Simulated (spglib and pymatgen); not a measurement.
This cell was written in a non-standard basis with a shifted origin.

```
CELL_PARAMETERS angstrom
      2.98537    -3.70719    -1.49269
      1.97374    11.70321    -0.11252
      6.51829     4.57523     1.67367
ATOMIC_POSITIONS crystal
  Fe 0.94447 0.17800 0.11924
  Fe 0.44520 0.34491 0.45233
  Fe 0.44520 0.51182 0.53542
  Fe 0.94593 0.67873 0.61851
  Fe 0.44520 0.51182 0.03542
  Fe 0.94593 0.84564 0.95160
  Fe 0.94447 0.34491 0.45233
  Fe 0.44520 0.67873 0.61851
  Sc 0.44520 0.17848 0.93203
  Sc 0.44520 0.17848 0.30547
  Sc 0.44520 0.84515 0.13881
  Sc 0.44520 0.84515 0.76537
```

Problem. Find the space group, the conventional cell and the occupied Wyckoff positions.

Solution. Hexagonal, point group 6/mmm, Pearson symbol hP12; the primitive cell holds 12 atoms. Sites, in one of the equivalent choices of origin:

Space group P6₃/mmc (No. 194); a = 4.9884 Å, b = 4.9884 Å, c = 8.1377 Å, α = 90.00°, β = 90.00°, γ = 120.00°

| atom | site | symmetry | x | y | z |
|---|---|---|---|---|---|
| Sc | 4f | 3m. | 0.3333 | 0.6667 | 0.0633 |
| Fe | 2a | -3m. | 0.0000 | 0.0000 | 0.0000 |
| Fe | 6h | mm2 | 0.3338 | 0.1669 | 0.2500 |

Structure: Materials Project mp-1095443, relaxed with DFT. Analysis: spglib and pymatgen, 0.01 Å.
